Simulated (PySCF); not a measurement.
Gas-phase reaction: AlH3 + 2 AlCl = 3 AlH + Cl2

Computed with PySCF and rigid-rotor harmonic-oscillator thermochemistry at 1 bar. † marks an energy on the PBE0/def2-TZVP geometry and frequencies; other levels use their own. 6-31G* has spherical d functions here. All species are closed-shell singlets. B3LYP is the form with VWN-RPA correlation. AlH3: computed as isolated molecules; such fragments, hydroxides, amides, oligomers or adducts are transient or little studied in the gas. The harmonic model lacks anharmonicity and excited electronic states, which grow with temperature; levels with a mode under 35 cm⁻¹ are left out.

ΔH° and ΔS° at 298 K: B3LYP/def2-TZVP† 710 kJ, 123 J/K; BLYP/def2-TZVP† 690 kJ, 123 J/K; HF/6-31G* 743 kJ, 123 J/K; HF/def2-TZVP† 726 kJ, 123 J/K; M06-2X/def2-TZVP† 727 kJ, 123 J/K.

With the heat capacities included, give log10 K (1 bar) at 500, 600, 800, 1600, 2500 K from B3LYP/def2-TZVP†, BLYP/def2-TZVP†, HF/6-31G*, HF/def2-TZVP†, M06-2X/def2-TZVP†.


| T (K) | B3LYP/def2-TZVP† | BLYP/def2-TZVP† | HF/6-31G* | HF/def2-TZVP† | M06-2X/def2-TZVP† |
|---|---|---|---|---|---|
| 500 | -67.7 | -65.6 | -71.2 | -69.4 | -69.5 |
| 600 | -55.4 | -53.6 | -58.2 | -56.8 | -56.8 |
| 800 | -39.9 | -38.5 | -42.0 | -40.9 | -40.9 |
| 1600 | -16.7 | -16.0 | -17.7 | -17.2 | -17.2 |
| 2500 | -8.4 | -8.0 | -9.1 | -8.7 | -8.7 |
